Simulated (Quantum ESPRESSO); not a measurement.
Field gradients of Rb2NaSbBr6 from a PBE PAW density (pw.x of a modified build of Quantum ESPRESSO, JTH datasets) with the all-electron reconstruction of Petrilli and co-workers, 30 Ha, k-mesh 4×4×4 through Γ:

```
CELL_PARAMETERS angstrom
      0.00000     5.73125     5.73125
      5.73125     0.00000     5.73125
      5.73125     5.73125     0.00000
ATOMIC_POSITIONS crystal
  Rb 0.75000 0.75000 0.75000
  Rb 0.25000 0.25000 0.25000
  Na 0.50000 0.50000 0.50000
  Sb 0.00000 0.00000 0.00000
  Br 0.75480 0.24520 0.24520
  Br 0.24520 0.75480 0.75480
  Br 0.24520 0.75480 0.24520
  Br 0.75480 0.24520 0.75480
  Br 0.24520 0.24520 0.75480
  Br 0.75480 0.75480 0.24520
```
The geometry is a computed Materials Project entry, not a measured one. It is Rb2NaSbBr6 in Fm-3m; whether this form has been observed was not checked. Stability against distortions was not tested.

Vzz is the sum of three terms, each taken along its main axis: the smooth valence density, the ions (nucleus and frozen core) with the augmentation charges of all other spheres, and the all-electron minus smooth density in the atom's own sphere. The split hangs on the datasets.  Cores are frozen. Against all-electron runs on small test molecules, this scheme's |Vzz| missed by −5 % on Br.

```
site                          smooth valence density  ions and other spheres  own sphere  Vzz (a.u.)
----------------------------  ----------------------  ----------------------  ----------  ----------
Br (atoms 5, 6, 7, 8, 9, 10)                  -0.057                   0.121           …           …
```

Task: Fill in the missing entries.

Result: 
- Br (atoms 5, 6, 7, 8, 9, 10), own sphere: 2.402
- Br (atoms 5, 6, 7, 8, 9, 10), Vzz (a.u.): 2.466
